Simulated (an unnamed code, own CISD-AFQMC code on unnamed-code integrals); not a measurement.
H2Ge, SMILES `[GeH2]` (excited triplet) (charge 0, multiplicity 3). This triplet is an excited state, 0.98 eV above the relaxed singlet at the level composite: frozen-core CCSD(T) with HF/cc-pV5Z and the correlation energy extrapolated as X^-3 from cc-pVQZ and cc-pV5Z, plus phaseless AFQMC minus CCSD(T) in cc-pVTZ // PBE0-D3(BJ)/def2-TZVP (unnamed code).

Cartesian coordinates (Å):
SMILES: [GeH2]
```xyz
3

Ge    -0.0005     0.5133     0.0000
H     -1.3341    -0.2580     0.0000
H      1.3346    -0.2553     0.0000
```
Charge 0, spin multiplicity 3.

Frozen-core correlation energies in cc-pVDZ at a geometry from PBE0-D3(BJ)/def2-TZVP, on an HF energy of -2076.42899 Ha (<S^2> = 2.01). Wave-function levels are from the unnamed code, the walk from an own CISD-AFQMC code on the unnamed code integrals (time step 0.005/Ha, trial state from CCSD amplitudes, largest double 0.05).

| level | correlation energy (mHa) |
|---|---|
| MP2 | -87.1 |
| CCSD | -107.8 |
| CCSD(T) | -110.5 |
| CCSDT(Q) | -111.0 |

### Question
What correlation energy does phaseless AFQMC give, and where does it lie among these levels?

### Answer
-110.9 ± 0.1 mHa (one standard error). AFQMC minus each level: MP2 -23.8 mHa, CCSD -3.1 mHa, CCSD(T) -0.4 mHa, CCSDT(Q) +0.1 mHa.
